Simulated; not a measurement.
Planning a run of the program on WS2 (Tungstenite). The input:

```yaml
crystal:
  lattice:
    - [3.1532, 0.0, 0.0]
    - [-1.5766, 2.7307513032, 0.0]
    - [0.0, 0.0, 12.323]
  atoms:
    - { symbol: W, position: [0.3333333333, 0.6666666667, 0.25] }
    - { symbol: W, position: [0.6666666667, 0.3333333333, 0.75] }
    - { symbol: S, position: [0.3333333333, 0.6666666667, 0.6225] }
    - { symbol: S, position: [0.6666666667, 0.3333333333, 0.1225] }
    - { symbol: S, position: [0.3333333333, 0.6666666667, 0.8775] }
    - { symbol: S, position: [0.6666666667, 0.3333333333, 0.3775] }
kpoints:
  mp_grid: { grid: [12, 12, 2] }
hamiltonian:
  xc: pbe
scf:
  occupations: { method: fixed }
gw:
  n_empty_bands: 72
  ecut_chi: 110
  qp_bands: [v1, c1]
  qp_kpoints: []
  bse:
    transition_bands: [v2, c2]
    qp_source: scissors
    spin: singlet
    broadening: 0.1
    e_max: 5
    de: 0.05
    n_excitons: 8
    scissors: 0.434
```

```sh
dft run input.yaml --threads 3 --pin off --max-ram 92160MiB --backend cuda --events-out ev --progress --plain --runs-dir out --devices 1 --max-vram 13GiB  # rebuilt from the run's record
```

**Question.** How long will it take on 1 × NVIDIA H100 80GB HBM3 (shared by 6 runs) with 3 threads of AMD EPYC 7R13 (Zen 3), shared host, and how much memory?

It took 47 s; on shared hardware allow 23 s to 93 s. Peak host memory was 1.9 GiB. The sizes that set the cost: 2057 plane waves a state, 38 irreducible k points, 98 bands summed, 291 plane waves in the screening, 1156 rows in the electron-hole matrix and 6 SCF cycles.

The kernel grows as the square of the matrix size, and full diagonalisation as its cube.

[Paths, hosts, dates, memory and timing lines, banners, echoed tables and standing remarks are left out of the program output.]

[Logs are printed without paths, hosts, clocks, repeated set-up lines and the standing remarks that a program may print on its own settings, such as how far it seeks lower states.]

[Runs of the session that timed out or met a known fault of the program may be left out.]

[Cells called generated may have been cut or substituted from an entry of the Crystallography Open Database or the Materials Project.]

[Hosts, paths, dates, database ids (printed as entryN), source tags and the programs' standing remarks are cut or masked in the printed files.]
